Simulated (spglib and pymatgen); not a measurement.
## Ce$_{2}$Fe$_{17}$N$_{3}$: a form to analyse

The cell below is in an arbitrary setting: basis, origin, orientation and order of atoms are not standard.

```yaml
crystal:
  lattice:
    - [0.00000, -5.01110, 4.18557]
    - [4.33974, -2.50555, 8.37114]
    - [-8.67948, 5.01110, -4.18557]
  atoms:
    - { symbol: Ce, position: [0.51472, 0.44095, 0.06607] }
    - { symbol: Ce, position: [0.51472, 0.06883, 0.38001] }
    - { symbol: Fe, position: [0.02997, 0.55536, 0.38090] }
    - { symbol: Fe, position: [0.23335, 0.03626, 0.00441] }
    - { symbol: Fe, position: [0.23335, 0.75489, 0.44167] }
    - { symbol: Fe, position: [0.01472, 0.25489, 0.72304] }
    - { symbol: Fe, position: [0.51472, 0.56501, 0.62810] }
    - { symbol: Fe, position: [0.51472, 0.94477, 0.81798] }
    - { symbol: Fe, position: [0.51472, 0.95442, 0.58043] }
    - { symbol: Fe, position: [0.02997, 0.43917, 0.06518] }
    - { symbol: Fe, position: [0.99947, 0.95442, 0.06518] }
    - { symbol: Fe, position: [0.51472, 0.55536, 0.86565] }
    - { symbol: Fe, position: [0.79609, 0.75489, 0.00441] }
    - { symbol: Fe, position: [0.95198, 0.03626, 0.72304] }
    - { symbol: Fe, position: [0.01472, 0.75489, 0.72304] }
    - { symbol: Fe, position: [0.51472, 0.25489, 0.22304] }
    - { symbol: Fe, position: [0.79609, 0.47352, 0.44167] }
    - { symbol: Fe, position: [0.07746, 0.47352, 0.72304] }
    - { symbol: Fe, position: [0.99947, 0.07061, 0.38090] }
    - { symbol: N, position: [0.51472, 0.25489, 0.72304] }
    - { symbol: N, position: [0.01472, 0.75489, 0.22304] }
    - { symbol: N, position: [0.01472, 0.25489, 0.22304] }
```

Task: Find the space group, the conventional cell and the occupied Wyckoff positions.

Result: Trigonal, point group -3m, Pearson symbol hR22; the primitive cell holds 22 atoms. Sites, in one of the equivalent choices of origin:

Space group R-3m, hexagonal axes (No. 166); a = 8.6795 Å, b = 8.6795 Å, c = 12.5567 Å, α = 90.00°, β = 90.00°, γ = 120.00°

```csv
atom,site,symmetry,x,y,z
Ce,6c,3m,0.0000,0.0000,0.3430
Fe,6c,3m,0.0000,0.0000,0.0949
Fe,9d,.2/m,0.5000,0.5000,0.5000
Fe,18f,.2,0.0000,0.2814,0.0000
Fe,18h,.m,0.1616,0.3232,0.1806
N,9e,.2/m,0.0000,0.5000,0.0000
```

Coordinates from mp-5662 of the Materials Project (computed, not measured). By spglib and pymatgen, symprec 0.01 Å.
